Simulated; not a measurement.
The compound is NbI2 (1T sheet).

The cell holds 3 atoms: 1 Nb and 2 I. Cell: a = 3.685 Å, b = 3.685 Å, c = 30.818 Å, α = 90.0°, β = 90.0°, γ = 120.0°. Vacuum lies along c.

```
Nb I
1.0
     2.60536   -2.60536    0.00000
    -2.60536    0.00000   -2.60536
    17.79296   17.79296  -17.79296
Nb I
1 2
Direct
  0.00000 0.00000 0.31652
  0.33333 0.66667 0.37894
  0.66667 0.33333 0.25410
```

The structure was relaxed with PBE. The structure was generated from a model, not taken from a measurement. The runs that relaxed it are not among those shown. The program's search for lower electronic states was switched off, so nothing shows that the state found is the lowest. Spin-orbit coupling is left out unless a run names it. PAW set soft_2, made with PBE.

A constrained-RPA run (non-magnetic PBE; Nb d + anion p, bands v8 to c3, 6×6×1 mesh, medium accuracy) builds 11 functions on bands 9.2 eV wide, with 15.0 electrons in the window. The bare on-site interaction is 11.7 eV and the bare J 0.42 eV.

Estimate U, U′ and J.

On the Nb d shell, U = 5.19 eV (44 % of the bare value), U′ = 4.52 eV, J = 0.32 eV.

The parent state is non-magnetic and the interaction static (zero frequency); U depends on the window and the orbitals, so it belongs to this model alone. A window that holds the anion p bands defines a model with explicit ligands; its U belongs to that model and is not the U of DFT+U.

Measured cost: 7.3 min on 8 threads of Arm Neoverse V2, shared host (SCF and constrained RPA, PBE, NbI2, 3 atoms, k-mesh 6×6×1, cutoff 420 eV, screening k-mesh 6×6×1).

[Paths, hosts, dates, memory and timing lines, banners, echoed tables and standing remarks are left out of the program output.]

[Logs are printed without paths, hosts, clocks, repeated set-up lines and the standing remarks that a program may print on its own settings, such as how far it seeks lower states.]

[Runs of the session that timed out or met a known fault of the program may be left out.]

[Hosts, paths, dates, database ids (printed as entryN), source tags and the programs' standing remarks are cut or masked in the printed files.]
